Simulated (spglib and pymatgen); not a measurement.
# FeGe: a form to analyse

```yaml
crystal:
  lattice:
    - [4.99760, 0.00000, 0.00000]
    - [-2.49880, 4.32805, 0.00000]
    - [0.00000, 0.00000, 4.11576]
  atoms:
    - { symbol: Fe, position: [0.50000, 0.00000, 0.00000] }
    - { symbol: Fe, position: [0.50000, 0.50000, 0.00000] }
    - { symbol: Fe, position: [0.00000, 0.50000, 0.00000] }
    - { symbol: Ge, position: [0.00000, 0.00000, 0.00000] }
    - { symbol: Ge, position: [0.33333, 0.66667, 0.50000] }
    - { symbol: Ge, position: [0.66667, 0.33333, 0.50000] }
```

**Question.** Compute the reciprocal basis b1, b2, b3 (a_i·b_j = 2π δ_ij).

**Answer.** rows in 1/Å:
```
1.2572  0.7259  0.0000
0.0000  1.4517  0.0000
0.0000  0.0000  1.5266
```

Zone volume 2.786 Å⁻³.

**Question.** How many irreducible k-points remain of a Γ-centred 5×5×6 mesh, with time reversal?

**Answer.** 20 of 150.

Coordinates from mp-22478 of the Materials Project (computed, not measured). Worked out with spglib and pymatgen to 0.01 Å.
